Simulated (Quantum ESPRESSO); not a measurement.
# Quadrupole interaction in K₃YCl₆

```yaml
crystal:
  lattice:
    - [0.00000, 5.61275, 5.61275]
    - [5.61275, 0.00000, 5.61275]
    - [5.61275, 5.61275, 0.00000]
  atoms:
    - { symbol: K, position: [0.75000, 0.75000, 0.75000] }
    - { symbol: K, position: [0.25000, 0.25000, 0.25000] }
    - { symbol: K, position: [0.50000, 0.50000, 0.50000] }
    - { symbol: Y, position: [0.00000, 0.00000, 0.00000] }
    - { symbol: Cl, position: [0.76542, 0.23458, 0.23458] }
    - { symbol: Cl, position: [0.23458, 0.76542, 0.76542] }
    - { symbol: Cl, position: [0.23458, 0.76542, 0.23458] }
    - { symbol: Cl, position: [0.76542, 0.23458, 0.76542] }
    - { symbol: Cl, position: [0.23458, 0.23458, 0.76542] }
    - { symbol: Cl, position: [0.76542, 0.76542, 0.23458] }
```
Geometry: a computed entry of the Materials Project; it was not checked against measured cells. It is K3YCl6 in Fm-3m; whether this form has been observed was not checked. Stability against distortions was not tested. The run has no spin polarisation.

Computed: field gradients by a PBE PAW density (pw.x of a modified build of Quantum ESPRESSO, JTH datasets) with the all-electron reconstruction of Petrilli and co-workers, 25 Ha, k-mesh 4×4×4 through Γ.

```tsv
site	site symmetry	Vzz (10²¹ V/m²)	η_Q	∣C_Q∣ (MHz)
K1 (atoms 1, 2)	-43m	0	–	0 (³⁹K)
K2 (atom 3)	m-3m	0	–	0 (³⁹K)
Y (atom 4)	m-3m	0	–	–
Cl (atoms 5, 6, 7, 8, 9, 10)	4mm	2.64	0.00	5.22 (³⁵Cl)
```

Quadrupole moments taken as inputs (sizes, barn, from the tables of PySCF and pymatgen): ³⁹K 0.0585, ³⁵Cl 0.0817.

Principal values are ordered |Vxx| ≤ |Vyy| ≤ |Vzz|, η = (Vxx − Vyy)/Vzz, and C_Q = eQVzz/h is given by its size. Cores are frozen. Against all-electron runs on small test molecules, this scheme's |Vzz| missed by −3 to −9 % on Cl. Static lattice: thermal averaging is not included.
